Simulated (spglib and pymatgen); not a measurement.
Total pair distribution g(r) of the ideal crystal, all pairs weighted alike, broadened by a Gaussian of σ = 0.08 Å:

(r (Å), g(r)): (2.1, 0.00); (2.2, 0.01); (2.3, 0.17); (2.4, 1.16); (2.5, 2.27); (2.6, 2.24); (2.7, 1.11); (2.8, 0.18); (2.9, 0.30); (3.0, 0.76); (3.1, 1.30); (3.2, 3.30); (3.3, 4.22); (3.4, 2.41); (3.5, 0.48); (3.6, 0.03); (3.7, 0.00); (3.8, 0.00); (3.9, 0.00); (4.0, 0.09); (4.1, 0.73); (4.2, 2.01); (4.3, 2.40); (4.4, 1.31); (4.5, 0.78); (4.6, 0.52); (4.7, 0.20); (4.8, 0.74); (4.9, 1.63); (5.0, 1.54); (5.1, 0.64); (5.2, 0.25); (5.3, 0.76); (5.4, 1.73); (5.5, 1.31); (5.6, 0.36); (5.7, 0.04); (5.8, 0.16); (5.9, 1.07); (6.0, 2.49)

### Question
Which structure gives this pair distribution?
A) Yb3Ga8, Immm (No. 71), a = 4.1956 Å, b = 4.3136 Å, c = 25.9461 Å, α = β = γ = 90.00°
B) YbGa, P4/mmm (No. 123), a = b = 3.6508 Å, c = 3.5314 Å, α = β = γ = 90.00°
C) YbGa6, P4/nbm, origin choice 1 (No. 125), a = b = 6.0231 Å, c = 7.6787 Å, α = β = γ = 90.00°
D) YbGa2, P6₃/mmc (No. 194), a = b = 4.4610 Å, c = 7.1810 Å, α = β = 90.00°, γ = 120.00°

### Answer
A, Yb3Ga8, Immm (No. 71), a = 4.1956 Å, b = 4.3136 Å, c = 25.9461 Å, α = β = γ = 90.00°

Other candidates: YbGa, DFT-relaxed, Materials Project mp-396; YbGa2, DFT-relaxed, Materials Project mp-2178; YbGa6, DFT-relaxed, Materials Project mp-1104639.

The structure is the DFT-relaxed one (GGA, GGA+U or r2SCAN) of Materials Project entry mp-1101830. By spglib and pymatgen, symprec 0.01 Å.
